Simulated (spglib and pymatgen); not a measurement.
HfCd: a form to analyse

An unreduced description of a crystal follows.

```yaml
crystal:
  lattice:
    - [3.04726, 0.00000, -9.16246]
    - [3.04726, 3.04726, 9.16246]
    - [3.04726, 0.00000, 0.00000]
  atoms:
    - { symbol: Cd, position: [0.44221, 0.82059, 0.26168] }
    - { symbol: Cd, position: [0.69715, 0.32059, 0.00674] }
    - { symbol: Hf, position: [0.20132, 0.32059, 0.50257] }
    - { symbol: Hf, position: [0.93804, 0.82059, 0.76585] }
```

Q: Find the space group, the conventional cell and the occupied Wyckoff positions.

A: Tetragonal, point group 4/mmm, Pearson symbol tP4; the primitive cell holds 4 atoms. Sites, in one of the equivalent choices of origin:

Space group P4/nmm, origin choice 1 (No. 129); a = b = 3.0473 Å, c = 9.1625 Å, α = β = γ = 90.00°

```json
[
 {"atom": "Hf", "site": "2c", "symmetry": "4mm", "x": "0.5000", "y": "0.0000", "z": "0.1184"},
 {"atom": "Cd", "site": "2c", "symmetry": "4mm", "x": "0.0000", "y": "0.5000", "z": "0.3775"}
]
```

The structure is the DFT-relaxed one (GGA, GGA+U or r2SCAN) of Materials Project entry mp-1007758. (spglib and pymatgen; tolerance 0.01 Å.)
